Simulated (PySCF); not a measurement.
Gas-phase reaction: B2O + 2 H2O2 ⇌ B(OH)3 + HBO2

Computed with PySCF and rigid-rotor harmonic-oscillator thermochemistry at 1 bar. † marks an energy on the PBE0/def2-TZVP geometry and frequencies. MP2 freezes the core. All species are closed-shell singlets. MP2 isn't extrapolated to the basis-set limit. Strong static correlation: B2O.

ωB97X-V/def2-TZVP† gives ΔH°(298 K) = -1448 kJ.

Question: What do MP2/def2-TZVPP†, BLYP/def2-TZVP†, PBE0/def2-SVP† give?

Answer: MP2/def2-TZVPP†: -1530 kJ; BLYP/def2-TZVP†: -1416 kJ; PBE0/def2-SVP†: -1521 kJ. For scale, ΔH°(298 K) is -1448 kJ at this level, -1448 kJ at ωB97M-V/def2-TZVP†, and runs from -1576 to -1387 kJ over the 20 levels computed.
